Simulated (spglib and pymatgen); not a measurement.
**NbSeI3: a form to analyse**

Given:

```
CELL_PARAMETERS angstrom
      3.65461    -7.29624     0.00000
      3.65461     7.29624     0.00000
     -2.17572     0.00000    13.65977
ATOMIC_POSITIONS crystal
  Nb 0.12839 0.00731 0.65638
  Nb 0.87161 0.99269 0.34362
  Nb 0.99269 0.87161 0.84362
  Nb 0.00731 0.12839 0.15638
  Se 0.03863 0.66431 0.70533
  Se 0.96137 0.33569 0.29467
  Se 0.33569 0.96137 0.79467
  Se 0.66431 0.03863 0.20533
  I  0.05365 0.24963 0.53327
  I  0.94635 0.75037 0.46673
  I  0.75037 0.94635 0.96673
  I  0.24963 0.05365 0.03327
  I  0.50985 0.22439 0.59035
  I  0.49015 0.77561 0.40965
  I  0.77561 0.49015 0.90965
  I  0.22439 0.50985 0.09035
  I  0.19813 0.30109 0.80643
  I  0.80187 0.69891 0.19357
  I  0.69891 0.80187 0.69357
  I  0.30109 0.19813 0.30643
```

Problem. Determine the space group and list the independent atoms.

Solution. Monoclinic, point group 2/m, Pearson symbol mS40; the primitive cell holds 20 atoms. Sites, in one of the equivalent choices of origin:

Space group C2/c (No. 15); a = 7.3092 Å, b = 14.5925 Å, c = 13.8320 Å, α = γ = 90.00°, β = 99.05°

```csv
atom,site,symmetry,x,y,z
Nb,8f,1,0.0678,0.0605,0.6564
Se,8f,1,0.3515,0.3128,0.2053
I,8f,1,0.1516,0.0980,0.0333
I,8f,1,0.1329,0.3573,0.4096
I,8f,1,0.2496,0.0515,0.3064
```

Coordinates from mp-541817 of the Materials Project (computed, not measured). (spglib and pymatgen; tolerance 0.01 Å.)
